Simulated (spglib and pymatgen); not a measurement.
Space group R-3m, hexagonal axes (No. 166); a = b = 3.920 Å, c = 22.505 Å, α = β = 90.00°, γ = 120.00°

```tsv
atom	site	symmetry	x	y	z
Lu	3a	-3m	0.0000	0.0000	0.0000
Tl	3b	-3m	0.0000	0.0000	0.5000
S	6c	3m	0.0000	0.0000	0.2689
```

Problem. List the strongest reflections for neutron radiation (λ = 1.5401 Å).

Solution. Simulated powder pattern, neutron, λ = 1.5401 Å (kinematic, ideal powder, no thermal factors, coherent scattering alone; the 30 strongest lines at most, above 1 %, up to 2θ = 90°):

| 2θ (°) | I/Imax (%) | hkl |
|---|---|---|
| 23.69 | 17 | (0006) |
| 27.41 | 31 | (0 1 -1 2) |
| 30.73 | 100 | (1 0 -1 4) |
| 33.01 | 4.4 | (0 1 -1 5) |
| 35.87 | 2.4 | (0009) |
| 41.65 | 48 | (0 1 -1 8) |
| 46.27 | 51 | (1 1 -2 0) |
| 48.48 | 19 | (1 0 -1 10) |
| 48.49 | 9.4 | (0 0 0 12) |
| 52.63 | 24 | (1 1 -2 6) |
| 54.62 | 8.9 | (2 0 -2 2) |
| 56.57 | 34 | (0 2 -2 4) |
| 58.01 | 1.7 | (2 0 -2 5) |
| 59.89 | 6.1 | (1 1 -2 9) |
| 59.91 | 3.7 | (1 0 -1 13) |
| 63.99 | 24 | (2 0 -2 8) |
| 64.02 | 17 | (0 1 -1 14) |
| 69.26 | 11 | (0 2 -2 10) |
| 69.26 | 33 | (1 1 -2 12) |
| 72.68 | 11 | (1 0 -1 16) |
| 74.32 | 11 | (1 2 -3 2) |
| 75.98 | 45 | (2 1 -3 4) |
| 76.04 | 6.2 | (0 0 0 18) |
| 77.23 | 2.3 | (1 2 -3 5) |
| 77.27 | 2.3 | (0 1 -1 17) |
| 78.89 | 2.6 | (0 2 -2 13) |
| 82.54 | 35 | (1 2 -3 8) |
| 82.56 | 13 | (2 0 -2 14) |
| 85.77 | 21 | (3 0 -3 0) |
| 87.39 | 17 | (2 1 -3 10) |

The structure is the DFT-relaxed one (GGA, GGA+U or r2SCAN) of Materials Project entry mp-1001604. Worked out with spglib and pymatgen to 0.01 Å.
